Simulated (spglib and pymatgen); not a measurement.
An unreduced description of a crystal follows.

```
Zr(TiGa2)2
1.0
   -7.70323     1.93051     3.02063
    4.75401    -1.99639     1.44997
    8.82248     2.77745    -5.31647
Ga Ti Zr
4 2 1
Direct
  0.04475   0.26319   0.10678
  0.82595   0.43499   0.49738
  0.43535   0.04439   0.10678
  0.43535   0.65379   0.49738
  0.43535   0.09909   0.55208
  0.43535   0.59909   0.05208
  0.43535   0.34909   0.80208
```

### Question
What is the symmetry of this crystal? Give space group, standard cell and sites.

### Answer
Tetragonal, point group 4/mmm, Pearson symbol tI14; the primitive cell holds 7 atoms. Sites, in one of the equivalent choices of origin:

Space group I4/mmm (No. 139); a = 6.524 Å, b = 6.524 Å, c = 5.443 Å, α = 90.00°, β = 90.00°, γ = 90.00°

```json
[
 {"atom": "Zr", "site": "2a", "symmetry": "4/mmm", "x": "0.0000", "y": "0.0000", "z": "0.0000"},
 {"atom": "Ti", "site": "4d", "symmetry": "-4m2", "x": "0.0000", "y": "0.5000", "z": "0.2500"},
 {"atom": "Ga", "site": "8h", "symmetry": "m.2m", "x": "0.3047", "y": "0.3047", "z": "0.0000"}
]
```

Coordinates from mp-1025304 of the Materials Project (computed, not measured). By spglib and pymatgen, symprec 0.01 Å.
